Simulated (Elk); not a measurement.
# How the k mesh moves the magnetism of LiMnSe2, part 2 of 2

Wanted: the cheapest choice of the k mesh that holds the magnetic results of LiMnSe2.

Elk 11.2.3 (patched build); revPBE with U = 4.90 eV, J = 0.90 eV on Mn d; all-electron APW+lo, Dirac cores, scalar-relativistic bands.

So far, largest spin moment in the muffin-tin sphere (μB): step 2 (rung 1 (mesh 2×2×1), start ferro +) 4.16; step 3 (k-mesh 4×4×2) 4.22; step 4 (k-mesh 4×4×2) 4.22; step 5 (k-mesh 6×6×6) 4.21; step 6 (k-mesh 8×8×4) 4.21.

### Step 7. Another try

An input with a fault is tried, to see how the program answers.

elk.in

```
tasks
  0

xctype
  21

rgkmax
  7.0

nempty
  14

swidth
  0.001

reducebf
  0.6

epsengy
  1e-05

maxscl
  75

lmaxi
  2

spinpol
  .true.

sppath
  './'

avec
  7.54647404371 0.00000000000 0.00000000000
  -3.77323702185 6.53543823079 0.00000000000
  0.00000000000 0.00000000000 12.41775130261

atoms
  3
  'Li.in'
  1
  0.0000000000 0.0000000000 0.8227000000   0.000000 0.000000 0.000000
  'Mn.in'
  1
  0.3333333300 0.6666666700 0.3416460000   0.000000 0.000000 -0.450000
  'Se.in'
  2
  0.3333333300 0.6666666700 0.9905950000   0.000000 0.000000 0.000000
  0.6666666700 0.3333333300 0.4932590000   0.000000 0.000000 0.000000

ngridk
  1 1 1

dft+u
  1 1
  2 2 0.180072 0.033074
```

Started as:

```
$ OMP_NUM_THREADS=2 elk
```

Numbers of over 12 decimals in the logs are rounded to 6 here.

The log of the run:

```text
Warning(gndstate): failed to reach self-consistency after 75 loops
Warning(gndstate): core states of species 3 leak from the muffin-tin :   0.2960777762E-03
Warning(gndstate): forces or DFT+U at lmaxo under 8 : 6
  [figures from our tests cut]: type lmaxo 8 and lmaxapw 10

--- INFO.OUT ---
┌─────────────────────────┐
│ Elk code version 11.2.3 │
└─────────────────────────┘

All units are atomic (Hartree, Bohr, etc.)

┌─────────────────────────────────────────────────┐
│ Ground-state run starting from atomic densities │
└─────────────────────────────────────────────────┘

Lattice vectors :
   7.546474044       0.000000000       0.000000000
  -3.773237022       6.535438231       0.000000000
   0.000000000       0.000000000       12.41775130

Species : 1 (Li)
 muffin-tin radius :    1.800000000
 atomic positions (lattice), magnetic fields (Cartesian) :
  1 :   0.00000000  0.00000000  0.00000000    0.00000000  0.00000000  0.00000000

Species : 2 (Mn)
 muffin-tin radius :    2.154632006
 atomic positions (lattice), magnetic fields (Cartesian) :
  1 :   0.33333333  0.66666667  0.51894600    0.00000000  0.00000000 -0.45000000

Species : 3 (Se)
 muffin-tin radius :    2.154632006
 atomic positions (lattice), magnetic fields (Cartesian) :
  1 :   0.33333333  0.66666667  0.16789500    0.00000000  0.00000000  0.00000000
  2 :   0.66666667  0.33333333  0.67055900    0.00000000  0.00000000  0.00000000

Total number of atoms per unit cell :    4
Total muffin-tin volume :    150.1272609
 ratio of muffin-tin to unit cell volume :   0.2451307569

Spin treatment :
 spin-polarised
 global magnetic field (Cartesian) :    0.000000000       0.000000000       0.000000000
 collinear magnetisation in z-direction

Number of Bravais lattice symmetries :   24
Number of crystal symmetries         :    6
Crystal has no inversion symmetry
Complex Hermitian eigensolver will be used

k-point grid :      1     1     1
k-point offset :    0.000000000       0.000000000       0.000000000
k-point set is reduced with full crystal symmetry group
Total number of k-points :        1

Muffin-tin radius times maximum |G+k| :    7.000000000
 using average radius
Maximum |G+k| for APW functions       :    3.388232371
Maximum (1/2)|G+k|²                   :    5.740059299
Maximum |G| for potential and density :    12.00000000
Constant for pseudocharge density :    6
 order of it for each species :   13  13  13
 order of it for pair densities of each species (exact exchange by exxq0 0: 13) :    6  11  11
Radial integration step length :    1

G-vector grid sizes :     30    30    48
Number of G-vectors :    17885

Maximum angular momentum used for
 APW functions            :    8
 outer part of muffin-tin :    6

Number of empty states         :     56
Total number of valence states :    164
Total number of core states    :     46

Third-order local-orbitals added for an l without core states : T
Total number of local-orbitals :     72

Exchange-correlation functional :     21     0     0
 Revised PBE, Zhang-Yang, Phys. Rev. Lett. 80, 890 (1998)
 gradient requirement :    1
 generalised gradient approximation (GGA)

DFT+U calculation
 fully localised limit (FLL)
 see Phys. Rev. B 52, R5467 (1995)
 species : 2 (Mn), l = 2, U =   0.18007200, J =   0.03307400

Smearing type :    3
 Fermi-Dirac
Smearing width :   0.1000000000E-02
Effective electronic temperature (K) :    315.7750248

Mixing type :    3
 Broyden mixing, J. Phys. A: Math. Gen. 17, L317 (1984)

Kohn-Sham potential initialised from atomic data

┌──────────────────────────────┐
│ Self-consistent loop started │
└──────────────────────────────┘

[... earlier loops left out ...]

┌──────────────────┐
│ Loop number : 75 │
└──────────────────┘

Reached self-consistent loops maximum

Energies :
 Fermi                       :     0.172653
 sum of occupied eigenvalues :     -3493.7472243126
 electron kinetic            :      6157.9481260394
 core electron kinetic       :      5614.7413331330
 Coulomb                     :     -11954.152431699
 Coulomb potential           :     -9352.0004362067
 nuclear-nuclear             :     -672.51538487933
 electron-nuclear            :     -13222.770085380
 Hartree                     :      1941.1330385604
 Madelung                    :     -7278.1522135952
 xc potential                :     -299.62310594055
 xc effective B-field        :    -0.71808389306472E-01
 external B-field            :      0.000000
 exchange                    :     -226.36816790630
 correlation                 :     -4.525564
 DFT+U                       :     0.277315
 electron entropic           :    -0.78634248902687E-08
 total energy                :     -6026.8207218104
 (external B-field energy excluded from total)

Density of states at Fermi energy :   0.4728347457E-03
 (states/Hartree/unit cell)

Estimated indirect band gap :   0.3120119176E-01
 from k-point 1 to k-point 1
Estimated direct band gap   :   0.3120119176E-01
 at k-point 1

Charges :
 core                        :    46.00000000
 valence                     :    50.00000000
 interstitial                :    6.818730775
 muffin-tins (core leakage)
  species : 1 (Li)
   atom 1                    :    2.096596216     (   0.000000000    )
  species : 2 (Mn)
   atom 1                    :    23.26008228     ( -0.2184383554E-06)
  species : 3 (Se)
   atom 1                    :    31.98072257     (  0.2960777762E-03)
   atom 2                    :    31.84386816     (  0.2913949097E-03)
 total in muffin-tins        :    89.18126923
 total calculated charge     :    95.99914443
 total charge                :    96.00000000
[...]
Moments :
 interstitial                :  -0.1496345344
 muffin-tins
  species : 1 (Li)
   atom 1                    :  -0.1264527403E-01
  species : 2 (Mn)
   atom 1                    :   0.4364460865
  species : 3 (Se)
   atom 1                    :  -0.2282273989
   atom 2                    :  -0.4595504461E-01
 total in muffin-tins        :   0.1496183690
 total moment                :  -0.1616545594E-04

┌──────────────────────────────┐
│ Self-consistent loop stopped │
└──────────────────────────────┘

Warning : core states of species 3 leak from the muffin-tin :   0.2960777762E-03

Warning : forces or DFT+U at lmaxo under 8 : 6

Wrote STATE.OUT
```

Wall time 55 s (2 threads of Arm Neoverse V2, shared host); peak memory 0.21 GiB.

The run stopped without converging, so none of its numbers is a property of the system.

The fault put into the input: one k-point for a small cell.

After 75 loops the RMS change of the potential stands at 1e-05 Ha, and it does not fall steadily.

A single point can't sample the zone of a small cell; the mesh must follow the cell's size.

### Step 8. The rungs together

Ladder, by row:

| rung | mesh | state from the first start | moment, first (μB) | CPU time (s) |
| --- | --- | --- | --- | --- |
| 1 | 2x2x1 | ferromagnetic | 4.164 | 56.59 |
| 2 | 4x4x2 | ferromagnetic | 4.218 | 205.2 |
| 3 | 4x4x2 | ferromagnetic | 4.218 | 202.7 |
| 4 | 6x6x6 | ferromagnetic | 4.214 | 1465 |
| 5 | 8x8x4 | ferromagnetic | 4.213 | 1450 |

### Step 9. Results

| Property | Result |
| --- | --- |
| range of the moment in the table, first start | 4.16 to 4.22 μB |
| range of CPU time | 57 s to 24 min |
| first rung from which all stay within 0.03 μB of the last | 2 |

From rung 2 on the result stays within 0.0048 μB of the last rung, inside the margin of 0.03 μB set for it, at 14 % of the last rung's cost. Rungs 2 and 3 have the same input, so their agreement tests nothing. Only the parallel start was run, so no other order was compared. With a GGA and lmaxo under 10 this build's totals carry angular errors that reach some ten meV an atom in oxides, so smaller differences are in doubt.

[Logs and program files are shortened in this print: banners, set-up blocks, solver, clock and traceback lines can be left out without a mark of their own.]

[Logs are printed without paths, hosts, clocks, repeated set-up lines and the standing remarks that a program may print on its own settings, such as how far it seeks lower states.]

[Hosts, paths, dates, database ids (printed as entryN), source tags and the programs' standing remarks are cut or masked in the printed files.]

[Where a cell is said to come from a database of computed structures, the database is the Materials Project.]
